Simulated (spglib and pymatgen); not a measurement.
MnH2Cl2O in Pnma

Space group Pnma (No. 62); a = 9.105 Å, b = 3.770 Å, c = 11.693 Å, α = 90.00°, β = 90.00°, γ = 90.00°

```
atom  site  symmetry       x       y       z
----  ----  --------  ------  ------  ------
Mn      4c       .m.  0.1829  0.2500  0.4823
H       4c       .m.  0.3115  0.2500  0.2634
H       4c       .m.  0.4456  0.2500  0.3523
Cl      4c       .m.  0.1896  0.2500  0.0923
Cl      4c       .m.  0.0360  0.7500  0.3768
O       4c       .m.  0.3381  0.2500  0.3450
```

Question: Generate every atomic position in the conventional cell.

Answer: 24 atoms, in fractional coordinates:

| atom | x | y | z |
|---|---|---|---|
| Mn | 0.1829 | 0.2500 | 0.4823 |
| Mn | 0.3171 | 0.7500 | 0.9823 |
| Mn | 0.6829 | 0.2500 | 0.0177 |
| Mn | 0.8171 | 0.7500 | 0.5177 |
| H | 0.1885 | 0.7500 | 0.7634 |
| H | 0.3115 | 0.2500 | 0.2634 |
| H | 0.6885 | 0.7500 | 0.7366 |
| H | 0.8115 | 0.2500 | 0.2366 |
| H | 0.0544 | 0.7500 | 0.8523 |
| H | 0.4456 | 0.2500 | 0.3523 |
| H | 0.5544 | 0.7500 | 0.6477 |
| H | 0.9456 | 0.2500 | 0.1477 |
| Cl | 0.1896 | 0.2500 | 0.0923 |
| Cl | 0.3104 | 0.7500 | 0.5923 |
| Cl | 0.6896 | 0.2500 | 0.4077 |
| Cl | 0.8104 | 0.7500 | 0.9077 |
| Cl | 0.0360 | 0.7500 | 0.3768 |
| Cl | 0.4640 | 0.2500 | 0.8768 |
| Cl | 0.5360 | 0.7500 | 0.1232 |
| Cl | 0.9640 | 0.2500 | 0.6232 |
| O | 0.1619 | 0.7500 | 0.8450 |
| O | 0.3381 | 0.2500 | 0.3450 |
| O | 0.6619 | 0.7500 | 0.6550 |
| O | 0.8381 | 0.2500 | 0.1550 |

Coordinates from mp-1192289 of the Materials Project (computed, not measured). By spglib and pymatgen, symprec 0.01 Å.
